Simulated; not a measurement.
# ScAl3 in Fm-3m

Space group Fm-3m (No. 225); a = b = c = 6.604 Å, α = β = γ = 90.00°

```
atom  site  symmetry       x       y       z
----  ----  --------  ------  ------  ------
Sc      4a      m-3m  0.0000  0.0000  0.0000
Al      4b      m-3m  0.5000  0.5000  0.5000
Al      8c      -43m  0.2500  0.2500  0.2500
```

In the conventional cell, repeated periodically, the Sc atom at (0.0000, 0.0000, 0.0000) of the first cell is removed; no atom relaxes.

### Question
What space group results, and how do the sites split?

### Answer
Cubic, point group m-3m (order 48, from 48), Pearson symbol cP15. Geometry alone; nothing is said of energy. Sites in one of the equivalent settings:

Space group Pm-3m (No. 221); a = b = c = 6.604 Å, α = β = γ = 90.00°

```csv
atom,site,symmetry,x,y,z
Al,3d,4/mm.m,0.0000,0.0000,0.5000
Al,8g,.3m,0.2500,0.2500,0.2500
Sc,3c,4/mm.m,0.0000,0.5000,0.5000
Al,1b,m-3m,0.5000,0.5000,0.5000
```

Cell and atoms are relaxed ones (PBE, not spin-polarised, no dispersion term). The cell is a decorated prototype, which may or may not be a known phase. By spglib and pymatgen, symprec 0.01 Å.
